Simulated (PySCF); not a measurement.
Homolysis of single bonds, series HO-X. Gas-phase values, no solvent. One relaxed conformer stands for each flexible species; it need not be the lowest. Strings in code marks are SMILES.

B3LYP has the VWN-RPA correlation part, as in Gaussian. 

A: radical fragment (`[OH]`)
B: radical fragment (`O[CH]C` (C–C–O–H torsion 177°))
C: radical fragment (`O[CH2]`)
D: radical fragment (`[CH3]`)

Put the candidates in order of highest occupied spin orbital, lowest first, for B3LYP-D3(BJ)/def2-TZVP in PySCF.

A (-8.84 eV), D (-6.45 eV), C (-4.94 eV), B (-4.59 eV)
